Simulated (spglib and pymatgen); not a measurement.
# La₂InCuS₅ in Pnma

Space group Pnma (No. 62); a = 11.605 Å, b = 3.980 Å, c = 16.920 Å, α = β = γ = 90.00°

```tsv
atom	site	symmetry	x	y	z
La	4c	.m.	0.1354	0.2500	0.5919
La	4c	.m.	0.0196	0.7500	0.1785
In	4c	.m.	0.1955	0.2500	0.3588
Cu	4c	.m.	0.0950	0.2500	0.9969
S	4c	.m.	0.1824	0.2500	0.1168
S	4c	.m.	0.3988	0.2500	0.4265
S	4c	.m.	0.1139	0.7500	0.4621
S	4c	.m.	0.4865	0.2500	0.1942
S	4c	.m.	0.2397	0.2500	0.7702
```

Problem. Expand the sites to the full conventional cell.

Solution. 36 atoms, in fractional coordinates:

```json
[
 {"atom": "La", "x": "0.1354", "y": "0.2500", "z": "0.5919"},
 {"atom": "La", "x": "0.3646", "y": "0.7500", "z": "0.0919"},
 {"atom": "La", "x": "0.6354", "y": "0.2500", "z": "0.9081"},
 {"atom": "La", "x": "0.8646", "y": "0.7500", "z": "0.4081"},
 {"atom": "La", "x": "0.0196", "y": "0.7500", "z": "0.1785"},
 {"atom": "La", "x": "0.4804", "y": "0.2500", "z": "0.6785"},
 {"atom": "La", "x": "0.5196", "y": "0.7500", "z": "0.3215"},
 {"atom": "La", "x": "0.9804", "y": "0.2500", "z": "0.8215"},
 {"atom": "In", "x": "0.1955", "y": "0.2500", "z": "0.3588"},
 {"atom": "In", "x": "0.3045", "y": "0.7500", "z": "0.8588"},
 {"atom": "In", "x": "0.6955", "y": "0.2500", "z": "0.1412"},
 {"atom": "In", "x": "0.8045", "y": "0.7500", "z": "0.6412"},
 {"atom": "Cu", "x": "0.0950", "y": "0.2500", "z": "0.9969"},
 {"atom": "Cu", "x": "0.4050", "y": "0.7500", "z": "0.4969"},
 {"atom": "Cu", "x": "0.5950", "y": "0.2500", "z": "0.5031"},
 {"atom": "Cu", "x": "0.9050", "y": "0.7500", "z": "0.0031"},
 {"atom": "S", "x": "0.1824", "y": "0.2500", "z": "0.1168"},
 {"atom": "S", "x": "0.3176", "y": "0.7500", "z": "0.6168"},
 {"atom": "S", "x": "0.6824", "y": "0.2500", "z": "0.3832"},
 {"atom": "S", "x": "0.8176", "y": "0.7500", "z": "0.8832"},
 {"atom": "S", "x": "0.1012", "y": "0.7500", "z": "0.9265"},
 {"atom": "S", "x": "0.3988", "y": "0.2500", "z": "0.4265"},
 {"atom": "S", "x": "0.6012", "y": "0.7500", "z": "0.5735"},
 {"atom": "S", "x": "0.8988", "y": "0.2500", "z": "0.0735"},
 {"atom": "S", "x": "0.1139", "y": "0.7500", "z": "0.4621"},
 {"atom": "S", "x": "0.3861", "y": "0.2500", "z": "0.9621"},
 {"atom": "S", "x": "0.6139", "y": "0.7500", "z": "0.0379"},
 {"atom": "S", "x": "0.8861", "y": "0.2500", "z": "0.5379"},
 {"atom": "S", "x": "0.0135", "y": "0.7500", "z": "0.6942"},
 {"atom": "S", "x": "0.4865", "y": "0.2500", "z": "0.1942"},
 {"atom": "S", "x": "0.5135", "y": "0.7500", "z": "0.8058"},
 {"atom": "S", "x": "0.9865", "y": "0.2500", "z": "0.3058"},
 {"atom": "S", "x": "0.2397", "y": "0.2500", "z": "0.7702"},
 {"atom": "S", "x": "0.2603", "y": "0.7500", "z": "0.2702"},
 {"atom": "S", "x": "0.7397", "y": "0.2500", "z": "0.7298"},
 {"atom": "S", "x": "0.7603", "y": "0.7500", "z": "0.2298"}
]
```

The structure is the DFT-relaxed one (GGA, GGA+U or r2SCAN) of Materials Project entry mp-1224037. (spglib and pymatgen; tolerance 0.01 Å.)
